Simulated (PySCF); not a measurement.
Gas-phase reaction: InF + 2 HCl → InH₂Cl + ClF

Computed with PySCF (xtb for GFN2) and rigid-rotor harmonic-oscillator thermochemistry at 1 bar. † marks an energy on the PBE0/def2-TZVP geometry and frequencies; other levels use their own. MP2 and CCSD(T) freeze the core. All species are closed-shell singlets. In: scalar-relativistic def2 core potential, no spin-orbit coupling. InH₂Cl: computed as isolated molecules; such fragments, hydroxides, amides, oligomers or adducts are transient or little studied in the gas. MP2 isn't extrapolated to the basis-set limit; its ΔH°(298 K) is 343.0 kJ in def2-SVP and 357.0 kJ in def2-TZVPP. CCSD(T) isn't extrapolated to the basis-set limit; its ΔH°(298 K) is 338.5 kJ in def2-SVP and 334.8 kJ in def2-TZVPP. The harmonic model lacks anharmonicity and excited electronic states, which grow with temperature; levels with a mode under 35 cm⁻¹ are left out.

| level | ΔE electronic, kJ | ΔH°(298 K), kJ | ΔS°(298 K), J/K | ΔG°(1000 K), kJ |
|---|---|---|---|---|
| CCSD(T)/def2-TZVPP† | 340 | 335 | -116 | 450 |
| GFN2-xTB | 359 | 354 | -115 | 467 |
| HF/def2-TZVP† | 338 | 333 | -116 | 448 |
| MP2/def2-TZVPP† | 362 | 357 | -116 | 472 |
| PBE/def2-TZVP† | 329 | 323 | -116 | 438 |
| PBE0/def2-TZVP | 325 | 320 | -116 | 435 |
| r2SCAN/def2-TZVP† | 325 | 319 | -116 | 434 |
| ωB97M-V/def2-TZVP† | 318 | 312 | -116 | 427 |
ΔH° is lowest at ωB97M-V/def2-TZVP† and highest at MP2/def2-TZVPP†. No reference value is set beside these.
